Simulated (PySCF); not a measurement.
Gas-phase reaction: 3 InH3 + 4 CH ⇌ 3 InCH3 + CH4

Energies from PySCF (xtb for GFN2), thermal terms from the rigid-rotor harmonic-oscillator model, ideal gas at 1 bar. † marks an energy on the PBE0/def2-TZVP geometry and frequencies; other levels use their own. Open shells (unrestricted): CH (multiplicity 2, electronic degeneracy 4); the rest are closed-shell singlets. GFN2 has no spin-polarisation term. Spin-orbit splitting is ignored; it lowers the true energy and changes the entropy of CH. B3LYP is the form with VWN-RPA correlation. In: scalar-relativistic def2 core potential, no spin-orbit coupling. InH3, InCH3: computed as isolated molecules; such fragments, hydroxides, amides, oligomers or adducts are transient or little studied in the gas. The harmonic model lacks anharmonicity and excited electronic states, which grow with temperature; levels with a mode under 35 cm⁻¹ are left out. Warning, spin contamination: CH (B3LYP/def2-TZVP†, PBE/def2-TZVP†, PBE0/def2-QZVP†, PBE0/def2-SVP†, PBE0/def2-TZVP, r2SCAN/def2-TZVP†, LDA/def2-TZVP†, ωB97M-V/def2-TZVP†, ωB97X-V/def2-TZVP†).

```tsv
level	ΔE electronic, kJ	ΔH°(298 K), kJ	ΔS°(298 K), J/K	ΔG°(1400 K), kJ
B3LYP/def2-TZVP†	-2725	-2567	-455	-1880
GFN2-xTB	-3120	-2951	-446	-2270
PBE/def2-TZVP†	-2853	-2694	-455	-2008
PBE0/def2-QZVP†	-2797	-2638	-455	-1952
PBE0/def2-SVP†	-2836	-2677	-455	-1991
PBE0/def2-TZVP	-2794	-2635	-455	-1949
r2SCAN/def2-TZVP†	-2751	-2593	-455	-1907
LDA/def2-TZVP†	-3105	-2946	-455	-2260
ωB97M-V/def2-TZVP†	-2705	-2546	-455	-1860
ωB97X-V/def2-TZVP†	-2686	-2528	-455	-1841
```
ΔH° is lowest at GFN2-xTB and highest at ωB97X-V/def2-TZVP†. No reference value is set beside these.
